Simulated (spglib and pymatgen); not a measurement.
Space group Pnma (No. 62); a = 7.100 Å, b = 4.446 Å, c = 7.631 Å, α = 90.00°, β = 90.00°, γ = 90.00°

```json
[
 {"atom": "Dy", "site": "4c", "symmetry": ".m.", "x": "0.4865", "y": "0.2500", "z": "0.2021"},
 {"atom": "Ni", "site": "4c", "symmetry": ".m.", "x": "0.2007", "y": "0.2500", "z": "0.9152"},
 {"atom": "Sn", "site": "4c", "symmetry": ".m.", "x": "0.1894", "y": "0.7500", "z": "0.0866"}
]
```

In the conventional cell, repeated periodically, the Ni atom at (0.2007, 0.2500, 0.9152) of the first cell is replaced by Sc; no atom relaxes.

**Question.** Give the symmetry of the changed crystal and its independent sites.

**Answer.** Monoclinic, point group m (order 2, from 8), Pearson symbol mP12. (No energy is implied.) Sites in one of the equivalent settings:

Space group Pm (No. 6); a = 7.100 Å, b = 4.446 Å, c = 7.631 Å, α = β = γ = 90.00°

```json
[
 {"atom": "Dy", "site": "1b", "symmetry": "m", "x": "0.5135", "y": "0.5000", "z": "0.7979"},
 {"atom": "Dy", "site": "1a", "symmetry": "m", "x": "0.4865", "y": "0.0000", "z": "0.2021"},
 {"atom": "Dy", "site": "1a", "symmetry": "m", "x": "0.9865", "y": "0.0000", "z": "0.2979"},
 {"atom": "Dy", "site": "1b", "symmetry": "m", "x": "0.0135", "y": "0.5000", "z": "0.7021"},
 {"atom": "Ni", "site": "1b", "symmetry": "m", "x": "0.2993", "y": "0.5000", "z": "0.4152"},
 {"atom": "Ni", "site": "1a", "symmetry": "m", "x": "0.7007", "y": "0.0000", "z": "0.5848"},
 {"atom": "Sc", "site": "1a", "symmetry": "m", "x": "0.2007", "y": "0.0000", "z": "0.9152"},
 {"atom": "Ni", "site": "1b", "symmetry": "m", "x": "0.7993", "y": "0.5000", "z": "0.0848"},
 {"atom": "Sn", "site": "1b", "symmetry": "m", "x": "0.1894", "y": "0.5000", "z": "0.0866"},
 {"atom": "Sn", "site": "1a", "symmetry": "m", "x": "0.8106", "y": "0.0000", "z": "0.9134"},
 {"atom": "Sn", "site": "1a", "symmetry": "m", "x": "0.3106", "y": "0.0000", "z": "0.5866"},
 {"atom": "Sn", "site": "1b", "symmetry": "m", "x": "0.6894", "y": "0.5000", "z": "0.4134"}
]
```

The structure is the DFT-relaxed one (GGA, GGA+U or r2SCAN) of Materials Project entry mp-510152. By spglib and pymatgen, symprec 0.01 Å.
